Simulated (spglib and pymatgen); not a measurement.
```cif
data_Co27Ta9
_chemical_formula_sum 'Ta9 Co27'
_space_group_name_H-M_alt 'R-3m :H'
_space_group_IT_number 166
_space_group_name_Hall '-R 3 2"'
_cell_length_a 5.10964
_cell_length_b 5.10964
_cell_length_c 18.58390
_cell_angle_alpha 90.000
_cell_angle_beta 90.000
_cell_angle_gamma 120.000
loop_
_atom_site_label
_atom_site_type_symbol
_atom_site_symmetry_multiplicity
_atom_site_Wyckoff_symbol
_atom_site_fract_x
_atom_site_fract_y
_atom_site_fract_z
_atom_site_occupancy
Ta1 Ta 3 a 0.00000 0.00000 0.00000 1
Ta2 Ta 6 c 0.00000 0.00000 0.21859 1
Co1 Co 9 e 0.00000 0.50000 0.00000 1
Co2 Co 18 h 0.17615 0.35229 0.11004 1
```

Question: How many optical modes are there at Γ, of which symmetry, and which show in IR and Raman spectra?

Answer: Point group -3m, 12 atoms in the primitive cell, 36 modes. Γ = 3A1g + A2g + 4Eg + 2A1u + 6A2u + 8Eu. Acoustic: A2u + Eu. IR active: 5A2u + 7Eu. Raman active: 3A1g + 4Eg. Silent: A2g + 2A1u. (Labels as in phonopy's character tables, standard setting.)

Question: Can this crystal be polar, piezoelectric or chiral, and how many independent tensor components has it?

Answer: 
| Item | Value |
|---|---|
| Point group | -3m |
| Centre of inversion | yes |
| Chiral (Sohncke) group | no |
| Spontaneous polarisation | forbidden |
| Dielectric tensor | 2 independent; non-zero ε11, ε22, ε33 |
| Piezoelectric tensor | all zero |
| Elastic tensor | 6 independent; non-zero C11, C12, C13, C14, C22, C23, C24, C33, C44, C55, C56, C66 |

(Cartesian frame: a along x, b in the xy plane; Voigt indices.)

Structure: Materials Project mp-7851, relaxed with DFT. Worked out with spglib and pymatgen to 0.01 Å.
